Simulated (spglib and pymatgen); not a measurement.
Space group P4₁2₁2 (No. 92); a = b = 5.0408 Å, c = 8.4347 Å, α = β = γ = 90.00°

```csv
atom,site,symmetry,x,y,z
Sn,4a,..2,0.0109,0.0109,0.5000
F,8b,1,0.1360,0.2666,0.1632
```

### Question
Decompose the zone-centre vibrations into irreducible representations and say which are IR or Raman active.

### Answer
Point group 422, 12 atoms in the primitive cell, 36 modes. Γ = 4A1 + 5A2 + 5B1 + 4B2 + 9E. Acoustic: A2 + E. IR active: 4A2 + 8E. Raman active: 4A1 + 5B1 + 4B2 + 8E. Silent: none. (Labels as in phonopy's character tables, standard setting.)

The structure is the DFT-relaxed one (GGA, GGA+U or r2SCAN) of Materials Project entry mp-7457. By spglib and pymatgen, symprec 0.01 Å.
